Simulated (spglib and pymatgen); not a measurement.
**Ni in P6₃/mmc**

Space group P6₃/mmc (No. 194); a = b = 2.448 Å, c = 4.073 Å, α = β = 90.00°, γ = 120.00°

```tsv
atom	site	symmetry	x	y	z
Ni	2c	-6m2	0.3333	0.6667	0.2500
```

What layers does a cut along (110) meet, and what is the surface unit cell?

Surface mesh 4.073 Å × 4.240 Å, angle 90.0°, area 17.27 Å². The stacking repeats (up to a lateral shift) every 1.224 Å. Layers (atoms within 0.1 Å grouped), per mesh:

```
layer  height (Å)  atoms  gap to next (Å)
-----  ----------  -----  ---------------
1            0.00    Ni2             1.22
```

Structure: Materials Project mp-10257, relaxed with DFT. Worked out with spglib and pymatgen to 0.01 Å.
